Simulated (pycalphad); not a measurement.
All values are pycalphad results on the COST 507 light-alloy database (1999) (1 atm), not direct measurements. The database dates from 1999; later assessments differ in places, in temperatures and in the compounds included. Kinetics are ignored, which matters at the lower temperatures.

**Li-83.8Mg (at.%): equilibrium cooling sequence**

```csv
T (K),phases above,phases below
885.6,liquid,hcp + liquid
867.2,hcp + liquid,hcp
```

Changes were sought between steps of 25 K, so a narrower field can be missed.
